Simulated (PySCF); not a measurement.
C4H14AlN, triplet, geometry from GFN2-xTB (such geometries of metal compounds can be far from the true shape) (a higher spin typed on purpose: for a closed-shell molecule this is an excited state). Base run: CAMB3LYP/3-21G run with PySCF.

Here is a job for PySCF.
```python
from pyscf import gto, scf, dft

mol = gto.Mole()
mol.atom = '''
    Al    1.26522483   -0.09768023    1.35069104
    H     0.96269110   -1.68363731    1.24854830
    H     2.76599797   -0.44413377    0.62153364
    H     2.33581031    1.11430550    0.53148215
    C    -1.98319908   -0.40032117    0.86784726
    C    -1.16589855   -0.69906139   -0.37784145
    N     0.03266084    0.13266517   -0.48253855
    C     0.85102880   -0.35309999   -1.58008628
    C    -0.31110275    1.52771331   -0.69875170
    H    -1.30145698   -0.36783149    1.72463916
    H    -2.50903594    0.54848592    0.79559903
    H    -2.71631998   -1.18700835    1.02406371
    H    -0.82274197   -1.73413215   -0.32102100
    H    -1.78476675   -0.58776105   -1.28214376
    H     1.19461224   -1.35863238   -1.34003334
    H     1.72395345    0.28686064   -1.68980496
    H     0.29735809   -0.37478621   -2.52589938
    H    -0.92675759    1.66126393   -1.59591760
    H    -0.84740729    1.91202951    0.16711028
    H     0.60654401    2.10477956   -0.80637713
'''
mol.basis = '3-21g'
mol.spin = 2
mol.verbose = 4
mol.build()

mf = dft.UKS(mol)
mf.xc = 'camb3lyp'
mf.kernel()
```

Variants of this job, named by their change:

```tsv
change	ΔE vs base (mEh)	SCF cycles	<S^2>	outcome
base	0.000	12	2.009	converged
diis = off (with mf.max_cycle = 100)	-	100	-	not converged
DIIS = ADIIS	0.000	18	2.009	converged
DIIS = EDIIS	0.000	45	2.009	converged
init_guess = atom	0.000	11	2.009	converged
diis = off; damp = 0.3 (with mf.diis_start_cycle = 200; with mf.max_cycle = 150)	0.000	19	2.009	converged
init_guess = mod_huckel	0.000	15	2.009	converged
diis_space = 12	0.000	12	2.009	converged
init_guess = vsap	0.000	16	2.009	converged
damp = 0.5; diis_start_cycle = 5	0.000	13	2.009	converged
conv_tol_grad = 1e-7	0.000	17	2.009	converged
conv_tol = 1e-11	0.000	14	2.009	converged
diis = off; damp = 0.6 (with mf.diis_start_cycle = 200; with mf.max_cycle = 150)	0.000	33	2.009	converged
```

Open shells are given as the SCF converged; they aren't shown to be the lowest states, and a large step between rows can be another state.
